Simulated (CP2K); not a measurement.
Band structure of MgGa3 (P-6m2, 4 atoms in the cell).

```
MgGa3
1.0
    3.21228     0.00000     0.00000
   -1.60614     2.78192     0.00000
    0.00000     0.00000     8.86410
Mg Ga
1 3
Direct
  0.00000   0.00000   0.50000
  0.00000   0.00000   0.00000
  0.66667   0.33333   0.75686
  0.66667   0.33333   0.24314
```

Computed with LDA (Pade form), GPW, DZVP-MOLOPT-SR-GTH basis, GTH-PADE potentials (GTH_POTENTIALS) (CP2K).

Settings: CUTOFF = 1000 Ry; REL_CUTOFF = 40 Ry; SMEAR/METHOD = GAUSSIAN; SIGMA = 0.1 eV; KPOINTS/SCHEME = MONKHORST-PACK 8 8 3; GAMMA_CENTERED = T; XC_FUNCTIONAL = PADE; Mg/BASIS_SET = DZVP-MOLOPT-SR-GTH-q10; Mg/POTENTIAL = GTH-PADE-q10; Ga/BASIS_SET = DZVP-MOLOPT-SR-GTH-q13; Ga/POTENTIAL = GTH-PADE-q13; METHOD = GPW; EPS_DEFAULT = 1e-10; EXTRAPOLATION = USE_GUESS.

The starting cell comes from a database of computed structures (which also holds hypothetical and non-ambient phases and stackings), without a prior relaxation at this level. Values carry the incompleteness of an atom-centred basis.

Levels in eV from the Fermi level, bands 22 to 27:
| point | 22 | 23 | 24 | 25 | 26 | 27 |
|---|---|---|---|---|---|---|
| Γ | -7.43 | -2.52 | -1.69 | 7.19 | 7.19 | 7.42 |
| M | -4.59 | -3.02 | -2.98 | -1.80 | 1.59 | 2.58 |
| K | -3.57 | -2.48 | -1.88 | -1.67 | -0.68 | -0.38 |
| A | -6.06 | -5.01 | 2.20 | 2.28 | 7.29 | 7.29 |
| L | -4.90 | -3.58 | -1.77 | -0.67 | -0.42 | 0.76 |
| H | -4.11 | -2.24 | -2.22 | -1.53 | -0.36 | 0.46 |

Bands cross the Fermi level along this path, so the cell is metallic at this level.

Higher empty bands are left out: an atom-centred basis made for the valence describes them poorly.
